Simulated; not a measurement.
We look at the formation energy of CuCl (P3₁21) from the elements. Reaction: Cu (fcc) + 1/2 Cl2 (gas) → CuCl (P3₁21). A negative value means that the right-hand side lies lower. The value is per atom of the solid.

CuCl (P3₁21), 6 atoms in the cell; this is a structure built by hand that this text hasn't matched to a measured one; spin state with PBE: run without spin, k-point mesh 12×12×4 on the run's own vectors.
```yaml
crystal:
  lattice:
    - [3.89328, 0.00000, 0.00000]
    - [-1.94664, 3.37168, 0.00000]
    - [0.00000, 0.00000, 9.16675]
  atoms:
    - { symbol: Cu, position: [0.24264, 0.00000, 0.33333] }
    - { symbol: Cu, position: [0.00000, 0.24264, 0.66667] }
    - { symbol: Cu, position: [0.75736, 0.75736, 0.00000] }
    - { symbol: Cl, position: [0.54916, 0.00000, 0.83333] }
    - { symbol: Cl, position: [0.00000, 0.54916, 0.16667] }
    - { symbol: Cl, position: [0.45084, 0.45084, 0.50000] }
```

Cu (fcc, Fm-3m), 1 atom in the cell; spin state with PBE: run without spin, k-point mesh 28×28×28 on the run's own vectors. Conventional cell: a = b = c = 3.563 Å, α = β = γ = 90.00°.

An isolated Cl2 molecule (singlet) in a box of 11 × 11 × 14 Å.

Computed with an electronic-structure code (plane waves, PAW), the program's default PAW set, cutoff 420 eV. The structures are at rest with PBE+D3(BJ); other levels are single points on them. HSE06 runs on coarser k-point meshes, mended by the PBE difference between the two meshes. Some cells are metallic or hold partly filled levels, where a hybrid on a coarse mesh is less sure. Neutral cells; Fermi-Dirac smearing of at most 0.10 eV in the solids, energies taken to zero width. The lattices are those relaxed with PBE+D3(BJ), so at other levels the solids can be strained, which adds to the spread. A dispersion term (D3(BJ), or D4 for r2SCAN) was computed beside these levels and is taken off wherever the name lacks it. No zero-point or thermal terms. Cells are local rest points, mostly with their start's symmetry. No Hubbard U is applied.

What value does PBE+D3(BJ) give?

-0.33 eV/atom, for Cu (fcc) + 1/2 Cl2 (gas) → CuCl (P3₁21).

List the value at the remaining levels and say how far they part.


```tsv
Level	value (eV/atom)	less PBE+D3(BJ)
HSE06	-0.59	-0.26
```

The levels shown span 0.26 eV/atom, from HSE06 (-0.59) to PBE+D3(BJ) (-0.33).

The program is a code for electronic structure.
